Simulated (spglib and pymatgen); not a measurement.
## BW₂ structure problem

Space group I4/mcm (No. 140); a = b = 5.567 Å, c = 4.766 Å, α = β = γ = 90.00°

```
atom  site  symmetry       x       y       z
----  ----  --------  ------  ------  ------
B       4a       422  0.0000  0.0000  0.2500
W       8h      m.2m  0.1703  0.3297  0.0000
```

Task: Compute the powder pattern for Co Kα radiation (λ = 1.79026 Å).

Result: Simulated powder pattern, Co Kα, λ = 1.79026 Å (kinematic, ideal powder, no thermal factors, no anomalous dispersion; the 30 strongest lines at most, above 1 %, up to 2θ = 90°):

| 2θ (°) | d (Å) | I/Imax (%) | hkl |
|---|---|---|---|
| 26.29 | 3.937 | 8.8 | (110) |
| 37.52 | 2.784 | 23 | (200) |
| 44.13 | 2.383 | 27 | (002) |
| 47.86 | 2.207 | 100 | (211) |
| 52.09 | 2.039 | 4.5 | (112) |
| 54.10 | 1.968 | 3.1 | (220) |
| 59.27 | 1.810 | 16 | (202) |
| 61.12 | 1.760 | 11 | (310) |
| 72.29 | 1.518 | 2.2 | (222) |
| 78.42 | 1.416 | 10 | (312) |
| 80.05 | 1.392 | 1.8 | (400) |
| 83.89 | 1.339 | 22 | (213) |
| 86.03 | 1.312 | 9.3 | (330) |
| 87.11 | 1.299 | 24 | (411) |

Coordinates from mp-1113 of the Materials Project (computed, not measured). Analysis: spglib and pymatgen, 0.01 Å.
